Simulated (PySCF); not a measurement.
Gas-phase reaction: GaH3 + CH3CN + 2 NH3 → Ga(CH3)2NH2 + 2 NH2

Energies from PySCF, thermal terms from the rigid-rotor harmonic-oscillator model, ideal gas at 1 bar. † marks an energy on the PBE0/def2-TZVP geometry and frequencies. MP2 and CCSD(T) freeze the core. Open shells (unrestricted): NH2 (multiplicity 2); the rest are closed-shell singlets. Ga: all electrons, no relativistic terms. GaH3, Ga(CH3)2NH2: computed as isolated molecules; such fragments, hydroxides, amides, oligomers or adducts are transient or little studied in the gas. MP2 isn't extrapolated to the basis-set limit. CCSD(T) isn't extrapolated to the basis-set limit.

CCSD(T)/def2-SVP† gives ΔH°(298 K) = 195 kJ.

Task: What do MP2/def2-TZVPP†, BLYP/def2-TZVP†, M06-2X/def2-TZVP† give?

Result: MP2/def2-TZVPP†: 202 kJ; BLYP/def2-TZVP†: 216 kJ; M06-2X/def2-TZVP†: 173 kJ. For scale, ΔH°(298 K) is 195 kJ at this level, 192 kJ at ωB97M-V/def2-TZVP†, and runs from 89 to 216 kJ over the 18 levels computed.
